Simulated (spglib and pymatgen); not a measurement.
```
ErCo3Si2
1.0
   -3.38860     4.47519     2.59376
    3.38860    -4.47519     2.59376
    3.38860     4.47519    -2.59376
Er Co Si
2 6 4
Direct
  0.03482   0.28482   0.75000
  0.96518   0.71518   0.25000
  0.50000   0.00000   0.00000
  0.50000   0.50000   0.50000
  0.00000   0.27876   0.27876
  0.00000   0.72124   0.72124
  0.50000   0.72124   0.22124
  0.50000   0.27876   0.77876
  0.71735   0.79720   0.92015
  0.28265   0.20280   0.07985
  0.37705   0.79720   0.57985
  0.62295   0.20280   0.42015
```

**Question.** Compute the reciprocal basis b1, b2, b3 (a_i·b_j = 2π δ_ij).

**Answer.** rows in 1/Å:
```
0.0000  0.7020  1.2112
0.9271  0.0000  1.2112
0.9271  0.7020  0.0000
```

Zone volume 1.577 Å⁻³.

**Question.** Reduce the Γ-centred 6×6×6 Monkhorst–Pack mesh by symmetry and time reversal: how many points are left?

**Answer.** 46 of 216.

Structure: Materials Project mp-1103425, relaxed with DFT. Worked out with spglib and pymatgen to 0.01 Å.
